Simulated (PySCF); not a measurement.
Al(F) cation (AlF), SMILES [F][Al] (connectivity only; charge and spin as stated), charge +1, multiplicity 2.

Geometry: B3LYP-D3(BJ)/def2-TZVPD. The spin state was assumed, not searched.

Two levels are set side by side: PBE/def2-TZVPD (PySCF) and CAM-B3LYP/def2-TZVPD (PySCF). Same geometry, gas phase. Differences are taken from unrounded values.

| quantity | CAM-B3LYP | PBE | PBE minus CAM-B3LYP |
|---|---|---|---|
| α-spin orbital gap (eV) | 9.69 | 5.21 | -4.48 |
| β-spin orbital gap (eV) | 9.00 | 3.80 | -5.21 |
| mean polarisability (bohr³) | 20.5 | 21.9 | 1.4 |

Loosely held outer electrons make PBE densities more polarisable. Differences between two approximate levels are no errors against the true value.

Rough cost on one machine, each run with all the roots and properties that it gave: CAM-B3LYP against PBE within a factor of 2.
